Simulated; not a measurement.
# Transmission past a defect: zigzag graphene nanoribbon (N = 2, H edges), Pt in place of one edge or surface C

What does the defect do to the conductance?

Program: an electronic-structure code. Level of theory: DFT PBE, plane waves, PAW; relaxation of a wire's period, in the first sound run; inputs show where later runs differ. Results are calculated unless marked as measured.

This is a report of a sequence of runs, with most program output left out.

## Step 1: Starting point

The cell holds 6 atoms: 2 H and 4 C. Cell: a = 11.980 Å, b = 7.000 Å, c = 2.460 Å, α = 90.0°, β = 90.0°, γ = 90.0°. Vacuum lies along a and b. The structure's axis is c.

## Step 2: The relaxed wire

Band widths follow the bond lengths, so the wire is relaxed first. The atoms and the third cell vector are free; the box across stays fixed as vacuum. Moments are seeded so that a magnetic state can form if it lies lower. A Fermi-Dirac smearing is set since the result may be a metal. The pressure printed is a third of the stress's trace over the whole box, vacuum included; only the stress along the axis is relaxed.

Input file input.yaml:

```yaml
crystal:
  lattice:
    - [11.98, 0.0, 0.0]
    - [0.0, 7.0, 0.0]
    - [0.0, 0.0, 2.4595121467]
  atoms:
    - { symbol: H, position: [0.292153589, 0.5, 0.0] }
    - { symbol: C, position: [0.381469115, 0.5, 0.0], spin: 0.5 }
    - { symbol: C, position: [0.618530885, 0.5, 0.0], spin: -0.5 }
    - { symbol: H, position: [0.707846411, 0.5, 0.0] }
    - { symbol: C, position: [0.440734558, 0.5, 0.5] }
    - { symbol: C, position: [0.559265442, 0.5, 0.5] }
magnetization:
  spin_polarized: true
kpoints:
  mp_grid: { grid: [1, 1, 33] }
scf:
  occupations: { method: fermi_dirac, width: 0.05 }
hamiltonian:
  xc: pbe
relax:
  cell: { fix: [a, b, alpha, beta, gamma] }
  max_steps: 60
```

Started as:

```console
> dft run input.yaml --threads 4 --pin off --max-ram 16384MiB --backend cpu --events-out ev --progress --plain --runs-dir out
```

Wall time 30 s (4 threads of Arm Neoverse V1, shared host); peak memory 0.49 GiB; 1.7 min of CPU time.

The steps of the relaxation:

```tsv
step	energy less that of the first step (eV)	largest force component (eV/Å)	pressure (GPa)	volume (Å³)
1	0.0000	2.1641	0.22	206.25
2	-0.0562	1.0855	0.05	206.59
3	-0.0724	0.0585	0.11	206.33
4	-0.0724	0.0056	0.00	206.59
5	-0.0724	0.0017	0.02	206.53
6*	-0.0726	0.0016	0.02	206.53
```

Relaxation steps marked * repeat the geometry before them on a plane-wave basis chosen anew for their cell, so energy and pressure can jump there.

Forces are held to the 4 operations that the run works with; a distortion that breaks them can't arise in this run.

```tsv
cell as run	before	after	change
c (Å)	2.460	2.463	+0.1 %
```

The atoms that moved most (Å, along periodic axes as changes of fractional coordinates times the final cell, across vacuum about the mean position):

```tsv
atom	dx	dy	dz	length
C6	0.021	0.000	0.000	0.021
C5	-0.021	0.000	0.000	0.021
C3	-0.013	0.000	0.000	0.013
C2	0.013	0.000	0.000	0.013
H1	-0.010	0.000	0.000	0.010
H4	0.010	0.000	0.000	0.010
```

Final coordinates:

```xyz
6
Lattice="11.9800 0.0000 0.0000 0.0000 7.0000 0.0000 0.0000 0.0000 2.4628" Properties=species:S:1:pos:R:3
H     3.4901    3.5000    0.0000
C     4.5828    3.5000    0.0000
C     7.3972    3.5000    0.0000
H     8.4899    3.5000    0.0000
C     5.2592    3.5000    1.2314
C     6.7208    3.5000    1.2314
```

Numbers from this step:

* energy at zero smearing: -1035.2180 eV
* absolute moment: 0.4079 μB
* cell length along the wire: 2.463 Å

The cell's length comes to 2.463 Å with an absolute moment of 0.41 μB a cell.

## Step 3: The wire at its relaxed period

This step: DFT PBE, plane waves, PAW; channels and complex bands of a perfect wire.

At the relaxed period the Bloch states of the perfect wire are found at each energy: those that move forward count the open channels, and those that decay describe how a disturbance dies away inside the wire itself. An energy step of 0.05 eV is too coarse for the program's thermal average, and saves time.

Input file input.yaml:

```yaml
crystal:
  lattice:
    - [11.98, 0.0, 0.0]
    - [0.0, 7.0, 0.0]
    - [0.0, 0.0, 2.4628266608]
  atoms:
    - { symbol: H, position: [0.291327004, 0.5, 0.0] }
    - { symbol: C, position: [0.382536655, 0.5, 0.0], spin: 0.11 }
    - { symbol: C, position: [0.617463339, 0.5, 0.0], spin: -0.11 }
    - { symbol: H, position: [0.708672991, 0.5, 0.0] }
    - { symbol: C, position: [0.439001745, 0.5, 0.5], spin: -0.07 }
    - { symbol: C, position: [0.560998266, 0.5, 0.5], spin: 0.07 }
magnetization:
  spin_polarized: true
kpoints:
  mp_grid: { grid: [1, 1, 33] }
scf:
  occupations: { method: fermi_dirac, width: 0.05 }
hamiltonian:
  xc: pbe
output:
  transmission:
    e_range: [-1.5, 1.5]
    de: 0.05
    kmesh: [1, 1]
    reduced_basis: true
    leads: [[0, 0]]
basis:
  ecutwfc: "340 eV"
```

Elapsed: 35 s, on 4 threads; peak memory 0.57 GiB.

This step gave:

| Quantity | Value |
| --- | --- |
| energy at zero smearing | -1035.0458 eV |
| absolute moment | 0.4061 μB |
| channels at the energy nearest the Fermi level, spin up | 0 |
| channels at the energy nearest the Fermi level, spin down | 0 |
| slowest decay in the lead at the energy nearest the Fermi level | 0.0427 Å⁻¹ |

The open channels of the lead by energy, zero at the Fermi level:

```tsv
energy (eV)	spin up	spin down
-1.50	1	1
-1.40	1	1
-1.30	1	1
-1.20	1	1
-1.10	1	1
-1.00	1	1
-0.90	1	1
-0.80	1	1
-0.65	1	1
-0.55	1	1
-0.45	1	1
-0.35	2	2
-0.25	2	2
-0.15	0	0
-0.05	0	0
0.00	0	0
0.05	0	0
0.15	0	0
0.25	2	2
0.35	2	2
0.45	1	1
0.55	1	1
0.65	1	1
0.80	1	1
0.90	1	1
1.00	1	1
1.10	1	1
1.20	1	1
1.30	1	1
1.40	1	1
1.50	1	1
```

Spin up; the slowest values at each energy, most degenerate partners merged, listed up to 1.5 1/Å. Im kz of the slowest decaying states against energy, zero at the Fermi level:

```tsv
energy (eV)	decay 1 (Å⁻¹)	decay 2 (Å⁻¹)	decay 3 (Å⁻¹)	decay 4 (Å⁻¹)
-1.50	0.123	0.409	0.463	0.805
-1.35	0.126	0.417	0.467	0.807
-1.20	0.125	0.424	0.470	0.809
-1.05	0.121	0.431	0.473	0.81
-0.90	0.113	0.437	0.475	0.811
-0.75	0.0993	0.443	0.478	0.811
-0.60	0.0782	0.448	0.480	0.810
-0.45	0.0351	0.453	0.481	0.809
-0.30	0.457	0.483	0.808	0.843
-0.15	0.0329	0.461	0.484	0.807
0.00	0.0427	0.465	0.485	0.805
0.15	0.0291	0.468	0.486	0.802
0.30	0.471	0.487	0.800	0.833
0.45	0.0551	0.474	0.487	0.796
0.60	0.0881	0.476	0.487	0.793
0.75	0.106	0.478	0.487	0.789
0.90	0.118	0.480	0.486	0.775
1.05	0.125	0.481	0.486	0.747
1.20	0.128	0.482	0.485	0.718
1.35	0.129	0.482	0.484	0.687
1.50	0.126	0.481	0.483	0.655
```

Spin down; the slowest values at each energy, most degenerate partners merged, listed up to 1.5 1/Å. Table of Im kz of the slowest decaying states by energy, zero at the Fermi level:

```tsv
energy (eV)	decay 1 (Å⁻¹)	decay 2 (Å⁻¹)	decay 3 (Å⁻¹)	decay 4 (Å⁻¹)
-1.50	0.123	0.409	0.463	0.805
-1.40	0.125	0.415	0.465	0.807
-1.25	0.126	0.422	0.469	0.808
-1.15	0.124	0.426	0.471	0.809
-1.00	0.118	0.433	0.474	0.810
-0.90	0.113	0.437	0.475	0.811
-0.80	0.104	0.441	0.477	0.811
-0.65	0.0865	0.446	0.479	0.810
-0.55	0.0681	0.450	0.480	0.810
-0.40	0.454	0.482	0.809	0.844
-0.30	0.457	0.483	0.808	0.843
-0.20	0.0207	0.460	0.484	0.807
-0.05	0.0421	0.464	0.485	0.805
0.00	0.0427	0.465	0.485	0.805
0.05	0.0412	0.466	0.486	0.804
0.20	0.00962	0.469	0.486	0.801
0.30	0.471	0.487	0.800	0.833
0.40	0.0335	0.473	0.487	0.798
0.55	0.0795	0.475	0.487	0.794
0.65	0.0952	0.477	0.487	0.792
0.80	0.111	0.479	0.487	0.788
0.90	0.118	0.480	0.486	0.775
1.00	0.123	0.480	0.486	0.757
1.15	0.128	0.481	0.485	0.728
1.25	0.129	0.482	0.484	0.708
1.40	0.128	0.482	0.483	0.677
1.50	0.126	0.481	0.483	0.655
```

At the computed energy nearest the Fermi level there are 0 spin-up and 0 spin-down channels.

## Step 4: Relaxing the junction

This step: DFT PBE, plane waves, PAW; relaxation of a junction in a wire, ends held.

System of this step: zigzag graphene nanoribbon (N = 2, H edges), Pt in place of one edge or surface C. The cell holds 54 atoms: 18 H, 35 C and 1 Pt. Its edges and angles: a = 11.980 Å, b = 7.000 Å, c = 22.165 Å, α = 90.0°, β = 90.0°, γ = 90.0°. Regions: held atoms, 36 atoms (12 H and 24 C); free atoms, 18 atoms (6 H, 11 C and 1 Pt). Vacuum lies along a and b. The structure's axis is c.

18 atoms at the defect are free to relax, while 36 stay where the perfect wire has them, so that the ends still repeat as a lead. The cutoff is set under the files' recommended one to save time.

Input file input.yaml:

```yaml
crystal:
  lattice:
    - [11.98, 0.0, 0.0]
    - [0.0, 7.0, 0.0]
    - [0.0, 0.0, 22.1654399468]
  atoms:
    - { symbol: H, position: [0.291327004, 0.5, 0.0] }
    - { symbol: C, position: [0.382536655, 0.5, 0.0], spin: 0.11 }
    - { symbol: C, position: [0.617463339, 0.5, 0.0], spin: -0.11 }
    - { symbol: H, position: [0.708672991, 0.5, 0.0] }
    - { symbol: C, position: [0.439001745, 0.5, 0.055555556], spin: -0.07 }
    - { symbol: C, position: [0.560998266, 0.5, 0.055555556], spin: 0.07 }
    - { symbol: H, position: [0.291327004, 0.5, 0.111111111] }
    - { symbol: C, position: [0.382536655, 0.5, 0.111111111], spin: 0.11 }
[... 42 atom lines left out ...]
    - { symbol: C, position: [0.617463339, 0.5, 0.888888889], spin: -0.11 }
    - { symbol: H, position: [0.708672991, 0.5, 0.888888889] }
    - { symbol: C, position: [0.439001745, 0.5, 0.944444444], spin: -0.07 }
    - { symbol: C, position: [0.560998266, 0.5, 0.944444444], spin: 0.07 }
magnetization:
  spin_polarized: true
kpoints:
  mp_grid: { grid: [1, 1, 1] }
scf:
  occupations: { method: fermi_dirac, width: 0.1 }
hamiltonian:
  xc: pbe
relax:
  constraints:
    - { sites: [0, 1, 2, 3, 4, 5, 6, 7, 8, 9, 10, 11, 12, 13, 14, 15, 16, 17, 36, 37, 38, 39, 40, 41, 42, 43, 44, 45, 46, 47, 48, 49, 50, 51, 52, 53] }
  f_tol: 0.07
  max_steps: 30
basis:
  ecutwfc: "340 eV"
```

It took 5.5 min on 4 threads; peak memory 1.6 GiB.

Relaxation path (22 of 26):

```tsv
step	energy less that of the first step (eV)	largest force component (eV/Å)
1	0.0000	27.5073
2	-9.1359	9.5619
3	-11.0878	2.9429
5	-11.9703	0.5551
6	-12.1621	0.4259
7	-12.2899	0.3822
8	-12.4106	0.4038
9	-12.5453	0.4743
11	-12.6475	0.2386
12	-12.6546	0.1081
13	-12.6597	0.0375
14	-12.6650	0.0738
15	-12.6722	0.0916
16	-12.6807	0.1159
18	-12.7028	0.1609
19	-12.7158	0.1702
20	-12.7327	0.0784
21	-12.7430	0.2112
22	-12.7603	0.1053
24	-12.7829	0.0518
25	-12.7903	0.0684
26	-12.7946	0.0682
```

The atoms that moved most (Å):

```tsv
atom	dx	dy	dz	length
H25	-0.324	2.770	-0.048	2.789
Pt26	-0.463	0.893	-0.021	1.007
C29	-0.047	0.507	0.085	0.516
C23	-0.047	0.444	-0.077	0.453
H31	-0.030	0.329	0.086	0.341
C30	-0.066	0.332	0.017	0.338
C24	-0.064	0.280	-0.013	0.288
C27	-0.081	0.271	0.004	0.283
```

Numbers from this step:

```yaml
energy_at_zero_smearing: -21583.6583 eV
total_moment: -0.3455 μB
absolute_moment: 3.243 μB
```

The largest force component on a free atom ends at 0.068 eV/Å, under the limit of 0.07. Pt ends nearest to H at 1.67 Å, C at 1.94 Å and C at 1.94 Å. 2 atoms of the wire itself, hydrogen apart, moved by over 0.45 Å, up to 0.52 Å.

## Step 5: Transmission between the leads

This step: DFT PBE, plane waves, PAW; transmission of a junction in a wire.

The cell is now read as a scatterer between two semi-infinite leads, named by two sites one period apart. The scattering states in its self-consistent potential are matched to the leads' states at each energy. One point across is taken, as for a wire in vacuum.

Input file input.yaml:

```yaml
crystal:
  lattice:
    - [11.98, 0.0, 0.0]
    - [0.0, 7.0, 0.0]
    - [0.0, 0.0, 22.1654399468]
  atoms:
    - { symbol: H, position: [0.291327004, 0.5, -1.0e-10] }
    - { symbol: C, position: [0.382536655, 0.5, -1.0e-10], spin: 0.11 }
    - { symbol: C, position: [0.617463339, 0.5, -1.0e-10], spin: -0.11 }
    - { symbol: H, position: [0.708672991, 0.5, -1.0e-10] }
    - { symbol: C, position: [0.439001745, 0.5, 0.0555555559], spin: -0.07 }
    - { symbol: C, position: [0.560998266, 0.5, 0.0555555559], spin: 0.07 }
    - { symbol: H, position: [0.291327004, 0.5, 0.1111111109] }
    - { symbol: C, position: [0.382536655, 0.5, 0.1111111109], spin: 0.11 }
[... 42 atom lines left out ...]
    - { symbol: C, position: [0.617463339, 0.5, 0.8888888889], spin: -0.11 }
    - { symbol: H, position: [0.708672991, 0.5, 0.8888888889] }
    - { symbol: C, position: [0.439001745, 0.5, 0.9444444444], spin: -0.07 }
    - { symbol: C, position: [0.560998266, 0.5, 0.9444444444], spin: 0.07 }
magnetization:
  spin_polarized: true
kpoints:
  mp_grid: { grid: [1, 1, 4] }
scf:
  occupations: { method: fermi_dirac, width: 0.05 }
hamiltonian:
  xc: pbe
output:
  transmission:
    e_range: [-1.5, 1.5]
    de: 0.05
    kmesh: [1, 1]
    reduced_basis: true
    leads: [[49, 1]]
  dos: { projected: true, e_range: [-4, 3] }
  write_potential: true
  write_density: true
  volumetric_format: npy
  elf: true
basis:
  ecutwfc: "340 eV"
```

It took 3.6 min on 4 threads; peak memory 3.6 GiB.

This step gave:

```
energy at zero smearing                                         : -21583.9987 eV
total moment                                                    : -0.09773 μB
absolute moment                                                 : 2.522 μB
transmission at the energy nearest the Fermi level, spin up     : 0
transmission at the energy nearest the Fermi level, spin down   : 0
step of the lead's Hamiltonian                                  : 52.6 meV
slowest decay in the lead at the energy nearest the Fermi level : 0.0275 Å⁻¹
```

Transmission against energy, zero at the Fermi level:

```tsv
energy (eV)	spin up	spin down
-1.50	0.309	0.300
-1.35	0.830	0.783
-1.20	0.931	0.922
-1.05	0.952	0.953
-0.95	0.953	0.958
-0.80	0.948	0.956
-0.65	0.934	0.948
-0.50	0.910	0.933
-0.35	1.04	1.21
-0.25	1.65	0.857
-0.20	1.55	0
-0.05	0	0
0.00	0	0
0.05	0	0
0.20	1.04	0.889
0.25	1.05	1.02
0.35	0.984	0.994
0.50	0.904	0.869
0.65	0.789	0.781
0.80	0.688	0.705
0.95	0.595	0.633
1.05	0.537	0.585
1.20	0.451	0.511
1.35	0.367	0.434
1.50	0.284	0.352
```

The open channels of the lead by energy, zero at the Fermi level:

```tsv
energy (eV)	spin up	spin down
-1.50	1	1
-1.40	1	1
-1.35	1	1
-1.25	1	1
-1.20	1	1
-1.10	1	1
-1.00	1	1
-0.95	1	1
-0.85	1	1
-0.75	1	1
-0.70	1	1
-0.60	1	1
-0.55	1	1
-0.45	1	1
-0.35	2	2
-0.30	2	2
-0.20	2	0
-0.10	0	0
-0.05	0	0
0.00	0	0
0.05	0	0
0.10	0	0
0.20	2	2
0.30	2	2
0.35	1	2
0.45	1	1
0.55	1	1
0.60	1	1
0.70	1	1
0.75	1	1
0.85	1	1
0.95	1	1
1.00	1	1
1.10	1	1
1.20	1	1
1.25	1	1
1.35	1	1
1.40	1	1
1.50	1	1
```

Projected DOS an atom over height of the atomic layer and energy from the Fermi level.  broadened by a Gaussian of 0.15 eV, since few k-points sample the long cell.

Ten even steps from '_' (0.01 states/eV) to '@' (1.32 states/eV), each cell a mean:
```
____________________________________
____________________________________
____________________________________
____________________________________
______________..______________..__..
______________::____________________
__..__..______::__________..__..__..
______________::____________________
______________..____________________
______________--____________________
____________..@@..__________________
____________..%%..__________________
____________..@@..__________________
____________::##..__________________
____..__..__..--..__..__..______..__
..__..__..__..::..__..__..__..__::__
..__..__..__..::..__..__..__..__..__
..__..__..__......__..__..__..______
..__..__..__......__..__..__..__..__
..__......__..::..__......__..__..__
::..--::--..::::::..--::--..::..::..
++--++--++::::--::::++--**--++--==--
```
Columns: height of the atomic layer (Å) from 1.23 to 22.2; rows upwards: energy from the Fermi level (eV) from -3.98 to 1.47.

(Continued in part 2 of 2.)

[Logs are printed without paths, hosts, clocks, repeated set-up lines and the standing remarks that a program may print on its own settings, such as how far it seeks lower states.]

[Hosts, paths, dates, database ids (printed as entryN), source tags and the programs' standing remarks are cut or masked in the printed files.]
